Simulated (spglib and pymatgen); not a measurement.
**CaMnGe in P4/nmm**

Space group P4/nmm, origin choice 1 (No. 129); a = 4.021 Å, b = 4.021 Å, c = 7.545 Å, α = 90.00°, β = 90.00°, γ = 90.00°

| atom | site | symmetry | x | y | z |
|---|---|---|---|---|---|
| Ca | 2c | 4mm | 0.5000 | 0.0000 | 0.3339 |
| Mn | 2a | -4m2 | 0.0000 | 0.0000 | 0.0000 |
| Ge | 2c | 4mm | 0.0000 | 0.5000 | 0.2014 |

In a 2×2×2 supercell of the conventional cell, repeated periodically, the Mn atom at (0.0000, 0.0000, 0.0000) of the first cell is removed; no atom relaxes.

Question: What space group results, and how do the sites split?

Answer: Tetragonal, point group -42m (order 8, from 16), Pearson symbol tP47. Geometry alone; nothing is said of energy. Sites in one of the equivalent settings:

Space group P-4m2 (No. 115); a = 8.0418 Å, b = 8.0418 Å, c = 15.0898 Å, α = 90.00°, β = 90.00°, γ = 90.00°

```
atom  site  symmetry       x       y       z
----  ----  --------  ------  ------  ------
Ca      4j       .m.  0.2500  0.0000  0.1670
Ca      4j       .m.  0.0000  0.2500  0.3330
Ca      4k       .m.  0.2500  0.5000  0.1670
Ca      4k       .m.  0.5000  0.2500  0.3330
Mn      4h       ..2  0.2500  0.2500  0.0000
Mn      4i       ..2  0.2500  0.2500  0.5000
Mn      1d      -4m2  0.0000  0.0000  0.5000
Mn      2g      2mm.  0.0000  0.5000  0.0000
Mn      2g      2mm.  0.0000  0.5000  0.5000
Mn      1b      -4m2  0.5000  0.5000  0.0000
Mn      1c      -4m2  0.5000  0.5000  0.5000
Ge      4j       .m.  0.2500  0.0000  0.3993
Ge      4j       .m.  0.0000  0.2500  0.1007
Ge      4k       .m.  0.2500  0.5000  0.3993
Ge      4k       .m.  0.5000  0.2500  0.1007
```

Structure: Materials Project mp-20235, relaxed with DFT. Analysis: spglib and pymatgen, 0.01 Å.
